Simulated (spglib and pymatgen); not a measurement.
**TbGd(PO4)2 structure problem**

TbGd(PO$_{4}$)$_{2}$: tetragonal, a = 7.0190 Å, b = 7.0190 Å, c = 6.1173 Å, α = 90.00°, β = 90.00°, γ = 90.00°.

Question: Give the spacings of the planes (3 3 -1) and (-2 1 1) and the angle between them.

Answer: d(3 3 -1) = 1.597 Å, d(-2 1 1) = 2.793 Å, angle between normals 113.0°; both lie in the zone [4 -1 9].

Question: Give the spacings of the planes (230) and (3 -1 -2) and the angle between them.

Answer: d(230) = 1.947 Å, d(3 -1 -2) = 1.796 Å, angle between normals 77.7°; both lie in the zone [-6 4 -11].

Question: Give the spacings of the planes (310) and (123) and the angle between them.

Answer: d(310) = 2.220 Å, d(123) = 1.710 Å, angle between normals 67.3°; both lie in the zone [3 -9 5].

The structure is the DFT-relaxed one (GGA, GGA+U or r2SCAN) of Materials Project entry mp-1217539. Worked out with spglib and pymatgen to 0.01 Å.
